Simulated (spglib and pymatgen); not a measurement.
## YB2Ir3: one structure

Space group P6/mmm (No. 191); a = 5.4369 Å, b = 5.4369 Å, c = 3.1503 Å, α = 90.00°, β = 90.00°, γ = 120.00°

```tsv
atom	site	symmetry	x	y	z
Y	1a	6/mmm	0.0000	0.0000	0.0000
B	2c	-6m2	0.3333	0.6667	0.0000
Ir	3g	mmm	0.5000	0.5000	0.5000
```

Which reflections appear in the electron diffraction pattern down [112]?

one of each Friedel pair, out to 0.98 1/Å (kinematic intensities, thin crystal, no double diffraction; above 0.5 % of the strongest):

```tsv
hkl	g (1/Å)	d (Å)	I (%)
1 -1 0	0.212	4.708	2.2
2 -2 0	0.425	2.354	100
1 1 -1	0.486	2.058	27
2 0 -1	0.530	1.886	36
0 2 -1	0.530	1.886	36
3 -1 -1	0.645	1.549	9.0
1 -3 1	0.645	1.549	9.0
4 -2 -1	0.801	1.248	12
2 -4 1	0.801	1.248	12
4 -4 0	0.850	1.177	28
2 2 -2	0.972	1.029	25
5 -3 -1	0.979	1.022	3.7
3 -5 1	0.979	1.022	3.7
```

Structure: Materials Project mp-31098, relaxed with DFT. Worked out with spglib and pymatgen to 0.01 Å.
